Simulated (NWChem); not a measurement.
Species: C4H5 cation

```xyz
9

C     -0.1973    -1.8597     0.0000
C      0.1602    -0.6214     0.0000
C      0.5603     0.7001     0.0000
C     -0.3931     1.7001     0.0000
H     -0.3567    -2.4162    -0.9486
H     -0.3567    -2.4162     0.9486
H      1.6410     0.9354     0.0000
H     -1.4716     1.4647     0.0000
H     -0.0938     2.7631     0.0000
```
Atoms are numbered in this order, from 1.

Program: NWChem. Pople sets run with spherical d functions. The geometry was optimised at PBE-D3(BJ)/def2-SVP. B3LYP is NWChem's, with the RPA form of VWN correlation. Atomic charges in e: unrestrained fits to the electrostatic potential beside Mulliken populations; buried atoms are poorly determined by the fit.

For level B3LYP/def2-SVP:

| Item | Value |
|---|---|
| Mulliken C1 | -0.13 |
| ESP C3 | -0.10 |
| Mulliken C3 | -0.08 |
| Mulliken C4 | 0.14 |

Question: Estimate the same quantities for level Hartree-Fock/6-31G*.

Answer: The Mulliken C1 is -0.47. The ESP C3 is -0.25 and the Mulliken C3 comes out as -0.29. The Mulliken C4 is -0.18.
